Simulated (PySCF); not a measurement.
Isomers of C2H6N2O. All species are isolated molecules in the gas phase. One relaxed conformer stands for each flexible species; it need not be the lowest. Strings in code marks are SMILES.

The HOMO–LUMO gap from two functionals at the same geometries (r2SCAN-D4/def2-TZVP), both in PySCF: PBE-D3(BJ)/def2-TZVP and r2SCAN-D4/def2-TZVP. 

```tsv
species	r2SCAN-D4/def2-TZVP (eV)
`C(=N/[H])(/N)OC`	6.68
`C/N=C(/N)O`	6.22
`NCNC=O`	5.69
`C(N)/N=C/O`	5.51
`NC/N=C\O`	5.89
`N(=C\NCO)/[H]`	5.69
`[H]/N=C/OCN`	5.97
`N(=C\N)/CO` (C–N–C–O torsion 116°, N–C–O–H torsion 46°)	5.71
`C(/N)=N/CO` (C–N–C–O torsion -52°, N–C–O–H torsion -61°)	5.56
`[H]/N=C(\O)NC` (C–N–C–O torsion -171°, N–C–O–H torsion -2°)	6.28
```

**Question.** What does PBE-D3(BJ)/def2-TZVP give for each?

**Answer.** 
- `C(=N/[H])(/N)OC`: 5.73
- `C/N=C(/N)O`: 5.37
- `NCNC=O`: 5.08
- `C(N)/N=C/O`: 4.97
- `NC/N=C\O`: 5.26
- `N(=C\NCO)/[H]`: 5.19
- `[H]/N=C/OCN`: 5.42
- `N(=C\N)/CO` (C–N–C–O torsion 116°, N–C–O–H torsion 46°): 5.22
- `C(/N)=N/CO` (C–N–C–O torsion -52°, N–C–O–H torsion -61°): 4.96
- `[H]/N=C(\O)NC` (C–N–C–O torsion -171°, N–C–O–H torsion -2°): 5.26
Over these rows, drawn at random from the members with no instability flagged (it was tested for open shells, ions and some series alone), PBE minus r2SCAN-D4: mean -0.67 eV, from -1.03 eV to -0.48 eV.
